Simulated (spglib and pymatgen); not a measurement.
SiO₂: one structure

```
SiO2
1.0
   -4.45849     4.45849     4.45849
    4.45849    -4.45849     4.45849
    4.45849     4.45849    -4.45849
Si O
6 12
Direct
  0.50000   0.75000   0.25000
  0.25000   0.50000   0.75000
  0.50000   0.25000   0.75000
  0.75000   0.50000   0.25000
  0.75000   0.25000   0.50000
  0.25000   0.75000   0.50000
  0.66264   0.36836   0.00000
  0.63164   0.63164   0.29428
  0.36836   0.66264   0.00000
  0.33736   0.33736   0.70572
  0.00000   0.66264   0.36836
  0.29428   0.63164   0.63164
  0.00000   0.36836   0.66264
  0.70572   0.33736   0.33736
  0.36836   0.00000   0.66264
  0.63164   0.29428   0.63164
  0.66264   0.00000   0.36836
  0.33736   0.70572   0.33736
```

Question: Give the reciprocal lattice vectors (with 2π) and the volume of the Brillouin zone.

Answer: rows in 1/Å:
```
0.0000  0.7046  0.7046
0.7046  0.0000  0.7046
0.7046  0.7046  0.0000
```

Zone volume 0.6997 Å⁻³.

Question: How many irreducible k-points remain of a Γ-centred 4×4×4 mesh, with time reversal?

Answer: 8 of 64.

Structure: Materials Project mp-1188220, relaxed with DFT. Analysis: spglib and pymatgen, 0.01 Å.
